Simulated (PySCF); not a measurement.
Gas-phase reaction: 5 Si2H6 + 2 Si = 6 Si2H5

Energies from PySCF, thermal terms from the rigid-rotor harmonic-oscillator model, ideal gas at 1 bar. † marks an energy on the PBE0/def2-TZVP geometry and frequencies. MP2 and CCSD(T) freeze the core. Open shells (unrestricted): Si (multiplicity 3, electronic degeneracy 9), Si2H5 (multiplicity 2); the rest are closed-shell singlets. Spin-orbit splitting is ignored; it lowers the true energy and changes the entropy of Si. B3LYP is the form with VWN-RPA correlation. Si2H5: computed as isolated molecules; such fragments, hydroxides, amides, oligomers or adducts are transient or little studied in the gas. MP2 isn't extrapolated to the basis-set limit; its ΔH°(298 K) is 103.0 kJ in def2-SVP and 93.8 kJ in def2-TZVPP. CCSD(T) isn't extrapolated to the basis-set limit; its ΔH°(298 K) is 121.8 kJ in def2-SVP and 103.6 kJ in def2-TZVPP. The harmonic model lacks anharmonicity and excited electronic states, which grow with temperature; levels with a mode under 35 cm⁻¹ are left out. Internal rotation in Si2H6, Si2H5 is treated as a harmonic vibration of one conformer, which makes the entropy rough.

ΔH° and ΔS° at 298 K: B3LYP/def2-TZVP† 71 kJ, 45 J/K; CCSD(T)/def2-SVP† 122 kJ, 45 J/K; M06-2X/def2-TZVP† 42 kJ, 45 J/K; MP2/def2-SVP† 103 kJ, 45 J/K; PBE0/def2-SVP† 27 kJ, 45 J/K.

With the heat capacities included, give log10 K (1 bar) at 600, 800, 1400, 1800, 2500 K from B3LYP/def2-TZVP†, CCSD(T)/def2-SVP†, M06-2X/def2-TZVP†, MP2/def2-SVP†, PBE0/def2-SVP†.


```
T (K)  B3LYP/def2-TZVP†  CCSD(T)/def2-SVP†  M06-2X/def2-TZVP†  MP2/def2-SVP†  PBE0/def2-SVP†
-----  ----------------  -----------------  -----------------  -------------  --------------
600                -3.7               -8.1               -1.2           -6.5             0.1
800                -2.1               -5.4               -0.2           -4.2             0.7
1400                0.0               -1.9                1.0           -1.2             1.6
1800                0.6               -0.9                1.4           -0.4             1.8
2500                1.1                0.0                1.7            0.4             2.0
```
